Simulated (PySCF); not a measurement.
Al4Li, SMILES [Al]12[Al]3[Al]4[Al]1[Li-]234 (connectivity only; charge and spin as stated), charge -1, multiplicity 1. Atoms are numbered in the order given.

```xyz
5

Al     1.2665    -1.2665    -0.1228
Al     1.2665     1.2665    -0.1228
Al    -1.2665     1.2665    -0.1228
Al    -1.2665    -1.2665    -0.1228
Li     0.0000     0.0000     2.1287
```
Charge -1, spin multiplicity 1.

Coordinates come from a ωB97X-D3(BJ)/def2-SVPD optimisation. The geometry has at least one imaginary mode, so it is a saddle point at that level.

Calculation: PBE0/def2-TZVPD run with PySCF.

Symmetry labels are those of the subgroup C2v that the program uses (full group C4v).

Computed valence orbital energies around the gap with their symmetry:
```csv
orbital,symmetry,energy (eV)
HOMO−7,A1,-51.90
HOMO−6,A1,-7.88
HOMO−5,B2,-4.74
HOMO−4,B1,-4.74
HOMO−3,A1,-1.56
HOMO−2,A2,-1.46
HOMO−1,A1,-0.82
HOMO,A1,-0.82
LUMO,B1,1.48
LUMO+1,B2,1.48
LUMO+2,A1,1.62
LUMO+3,B2,2.11
```
